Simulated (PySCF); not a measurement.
Gas-phase reaction: 2 HI + O2 = 2 HOI

Energies from PySCF, thermal terms from the rigid-rotor harmonic-oscillator model, ideal gas at 1 bar. † marks an energy on the PBE0/def2-TZVP geometry and frequencies; other levels use their own. MP2 freezes the core. Open shells (unrestricted): O2 (multiplicity 3); the rest are closed-shell singlets. B3LYP is the form with VWN-RPA correlation. I: scalar-relativistic def2 core potential, no spin-orbit coupling. MP2 isn't extrapolated to the basis-set limit; its ΔH°(298 K) is -68.0 kJ in def2-SVP and -155.9 kJ in def2-TZVPP. The harmonic model lacks anharmonicity and excited electronic states, which grow with temperature; levels with a mode under 35 cm⁻¹ are left out.

ΔH° and ΔS° at 298 K: B3LYP/def2-TZVP† -128 kJ, -109 J/K; BLYP/def2-TZVP† -130 kJ, -109 J/K; HF/def2-TZVP† -34 kJ, -109 J/K; MP2/def2-SVP† -68 kJ, -109 J/K; PBE/def2-SVP -75 kJ, -107 J/K; PBE/def2-TZVP† -132 kJ, -109 J/K.

Q: With the heat capacities included, give log10 K (1 bar) at 500, 600, 1200, 1400, 2000 K from B3LYP/def2-TZVP†, BLYP/def2-TZVP†, HF/def2-TZVP†, MP2/def2-SVP†, PBE/def2-SVP, PBE/def2-TZVP†.

A: 
| T (K) | B3LYP/def2-TZVP† | BLYP/def2-TZVP† | HF/def2-TZVP† | MP2/def2-SVP† | PBE/def2-SVP | PBE/def2-TZVP† |
|---|---|---|---|---|---|---|
| 500 | 7.7 | 7.8 | -2.2 | 1.4 | 2.3 | 8.1 |
| 600 | 5.4 | 5.6 | -2.8 | 0.2 | 0.9 | 5.8 |
| 1200 | -0.2 | -0.2 | -4.3 | -2.9 | -2.4 | -0.1 |
| 1400 | -1.0 | -1.0 | -4.6 | -3.3 | -2.9 | -0.9 |
| 2000 | -2.5 | -2.5 | -5.0 | -4.1 | -3.8 | -2.4 |
